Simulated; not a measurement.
# A thicker film of KMgF3 (001), KF faces from two thinner ones

In a field along its normal an insulating film takes a dipole p. Written as a length, p/(ε₀AE), it should grow by 1 − 1/ε for each ångström added.

How it was computed: unnamed code, plane waves with PAW datasets (the program's set soft_2), PBE; perovskite films relaxed at a bulk in-plane lattice constant near the measured one, then held in weak fields of both signs with a dipole correction (A is the cell's area, E the outer field).

| run | distance between the outer atoms (Å) | p/(ε₀AE) (Å) |
| --- | --- | --- |
| 2 units | 8.167 | 5.612 |
| 3 units | 12.266 | 7.745 |
| 5 units | 20.462 | ? |

Q: Estimate the withheld value from the rows shown.

Two rows fix a line: slope = (7.745 − 5.612) / (12.266 − 8.167) = 0.5204, intercept 1.3618. That slope means ε = 1/(1 − 0.5204) = 2.09. At 20.462 it gives 0.5204 × 20.462 + 1.3618 = 12.010 Å, beyond the rows fitted. Rounding of the rows alone allows about ±0.004 Å there; two rows can't show whether the line holds.

The run itself gives 12.011 Å: a miss of +0.001 Å, or 0.0 % of the value. The length is met to within 1 %, though ε is more sensitive than the length: the two thickest films give ε = 2.09.

**Limits.** This is the electronic response alone. A unit is one step of the cut along the normal (a plane, a pair of planes or a cell), and the layers relax along it, away from their bulk spacing where the functional's lattice constant differs from the one held.

Measured cost of this study's runs, whether or not they are used above, all on 4 threads of Arm Neoverse V1, shared host:

| run | level | formula | atoms | k-mesh | cutoff | runs | wall time |
| --- | --- | --- | --- | --- | --- | --- | --- |
| relaxation of atoms | PBE | K3Mg2F7 | 12 | 8×8×1 | 420 eV | 3 | 45 to 84 s each |
| SCF | PBE | K3Mg2F7 | 12 | 8×8×1 | 420 eV | 2 | 14 s each |
| relaxation of atoms | PBE | K4Mg3F10 | 17 | 8×8×1 | 420 eV | 1 | 2.4 min |
| SCF | PBE | K4Mg3F10 | 17 | 8×8×1 | 420 eV | 2 | 29 to 30 s each |
| relaxation of atoms and DOS | PBE | K6Mg5F16 | 27 | 8×8×1 | 420 eV | 1 | 6 min |
| SCF | PBE | K6Mg5F16 | 27 | 8×8×1 | 420 eV | 2 | 69 s each |
| relaxation of atoms | PBE | K6Mg5F16 | 27 | 8×8×1 | 420 eV | 2 | 3.4 to 3.5 min each |
| SCF and bands | PBE | KMgF3 | 5 | 8×8×8 | 420 eV | 1 | 2 s |
| align-bands (post-processing) | PBE | K6Mg5F16 | 27 | – | – | 2 | 0.07 to 0.09 s each |
| SCF | HSE06 | KMgF3 | 5 | 6×6×6 | 420 eV | 1 | 12 s |
